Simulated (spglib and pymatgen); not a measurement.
Space group Cmcm (No. 63); a = 4.314 Å, b = 16.981 Å, c = 4.185 Å, α = β = γ = 90.00°

```json
[
 {"atom": "Eu", "site": "4c", "symmetry": "m2m", "x": "0.0000", "y": "0.1078", "z": "0.2500"},
 {"atom": "Ni", "site": "4c", "symmetry": "m2m", "x": "0.0000", "y": "0.3190", "z": "0.2500"},
 {"atom": "Ge", "site": "4c", "symmetry": "m2m", "x": "0.0000", "y": "0.4563", "z": "0.2500"},
 {"atom": "Ge", "site": "4c", "symmetry": "m2m", "x": "0.0000", "y": "0.2496", "z": "0.7500"}
]
```

**Question.** Which reflections appear in the electron diffraction pattern down [100]?

**Answer.** one of each Friedel pair, out to 0.53 1/Å (kinematic intensities, thin crystal, no double diffraction; above 0.5 % of the strongest):

```json
[
 {"hkl": "020", "g (1/Å)": "0.118", "d (Å)": "8.491", "I (%)": "1.8"},
 {"hkl": "040", "g (1/Å)": "0.236", "d (Å)": "4.245", "I (%)": "1.1"},
 {"hkl": "021", "g (1/Å)": "0.266", "d (Å)": "3.754", "I (%)": "2.7"},
 {"hkl": "0 2 -1", "g (1/Å)": "0.266", "d (Å)": "3.754", "I (%)": "2.7"},
 {"hkl": "041", "g (1/Å)": "0.336", "d (Å)": "2.980", "I (%)": "4.4"},
 {"hkl": "0 4 -1", "g (1/Å)": "0.336", "d (Å)": "2.980", "I (%)": "4.4"},
 {"hkl": "060", "g (1/Å)": "0.353", "d (Å)": "2.830", "I (%)": "14"},
 {"hkl": "061", "g (1/Å)": "0.427", "d (Å)": "2.344", "I (%)": "46"},
 {"hkl": "0 6 -1", "g (1/Å)": "0.427", "d (Å)": "2.344", "I (%)": "46"},
 {"hkl": "080", "g (1/Å)": "0.471", "d (Å)": "2.123", "I (%)": "2.2"},
 {"hkl": "002", "g (1/Å)": "0.478", "d (Å)": "2.092", "I (%)": "100"},
 {"hkl": "022", "g (1/Å)": "0.492", "d (Å)": "2.032", "I (%)": "0.6"},
 {"hkl": "0 2 -2", "g (1/Å)": "0.492", "d (Å)": "2.032", "I (%)": "0.6"},
 {"hkl": "081", "g (1/Å)": "0.528", "d (Å)": "1.893", "I (%)": "22"},
 {"hkl": "0 8 -1", "g (1/Å)": "0.528", "d (Å)": "1.893", "I (%)": "22"}
]
```

The structure is the DFT-relaxed one (GGA, GGA+U or r2SCAN) of Materials Project entry mp-1080556. (spglib and pymatgen; tolerance 0.01 Å.)
